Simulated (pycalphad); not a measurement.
**Effect of Al content in Li-Al**

CALPHAD calculation (pycalphad, COST 507 light-alloy database (1999)), 1 atm. The database dates from 1999; later assessments differ in places, in temperatures and in the compounds included. Phase fractions are per mole of atoms.

```
alloy              liquidus (°C)  first solid  solidus (°C)          phases at 227 °C
-----------------  -------------  -----------  ------------  ------------------------
Li-62.27Al (wt.%)            606         ALLI           175  AL4LI9 0.97, liquid 0.03
Li-75.86Al (wt.%)            698         ALLI           537    ALLI 0.61, AL2LI3 0.39
Li-85.15Al (wt.%)            686         ALLI           596       ALLI 0.85, fcc 0.15
Li-97.04Al (wt.%)     (withheld)   (withheld)    (withheld)                (withheld)
```

### Question
Some entries are withheld; supply them.

### Answer

- Li-97.04Al (wt.%), liquidus (°C): 651
- Li-97.04Al (wt.%), first solid: fcc
- Li-97.04Al (wt.%), solidus (°C): 634
- Li-97.04Al (wt.%), phases at 227 °C: fcc 0.82, ALLI 0.18

Database names, with the compositions (at.%) that they take in these runs: ALLI: Li 46-55 Al 45-54; AL2LI3: Li 60 Al 40; AL4LI9: Li 69 Al 31.
